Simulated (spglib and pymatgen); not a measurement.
Space group P2₁/m (No. 11); a = 5.5888 Å, b = 9.8704 Å, c = 7.0463 Å, α = γ = 90.00°, β = 93.29°

```
atom  site  symmetry       x       y       z
----  ----  --------  ------  ------  ------
H       4f         1  0.0869  0.6115  0.1554
H       4f         1  0.3218  0.5085  0.1614
H       4f         1  0.7408  0.1005  0.0311
H       4f         1  0.6144  0.1654  0.4452
H       2e         m  0.1478  0.7500  0.4654
Rh      2e         m  0.4940  0.7500  0.2200
N       4f         1  0.2604  0.6018  0.1149
N       2e         m  0.6675  0.2500  0.5212
Cl      2e         m  0.3350  0.2500  0.0850
Cl      4f         1  0.2438  0.0747  0.6568
```

Problem. List all atoms of the conventional cell.

Solution. 32 atoms, in fractional coordinates:

```tsv
atom	x	y	z
H	0.0869	0.6115	0.1554
H	0.0869	0.8885	0.1554
H	0.9131	0.1115	0.8446
H	0.9131	0.3885	0.8446
H	0.3218	0.5085	0.1614
H	0.3218	0.9915	0.1614
H	0.6782	0.0085	0.8386
H	0.6782	0.4915	0.8386
H	0.2592	0.6005	0.9689
H	0.2592	0.8995	0.9689
H	0.7408	0.1005	0.0311
H	0.7408	0.3995	0.0311
H	0.3856	0.6654	0.5548
H	0.3856	0.8346	0.5548
H	0.6144	0.1654	0.4452
H	0.6144	0.3346	0.4452
H	0.1478	0.7500	0.4654
H	0.8522	0.2500	0.5346
Rh	0.4940	0.7500	0.2200
Rh	0.5060	0.2500	0.7800
N	0.2604	0.6018	0.1149
N	0.2604	0.8982	0.1149
N	0.7396	0.1018	0.8851
N	0.7396	0.3982	0.8851
N	0.3325	0.7500	0.4788
N	0.6675	0.2500	0.5212
Cl	0.3350	0.2500	0.0850
Cl	0.6650	0.7500	0.9150
Cl	0.2438	0.0747	0.6568
Cl	0.2438	0.4253	0.6568
Cl	0.7562	0.5747	0.3432
Cl	0.7562	0.9253	0.3432
```

Structure: Materials Project mp-1203251, relaxed with DFT. Worked out with spglib and pymatgen to 0.01 Å.
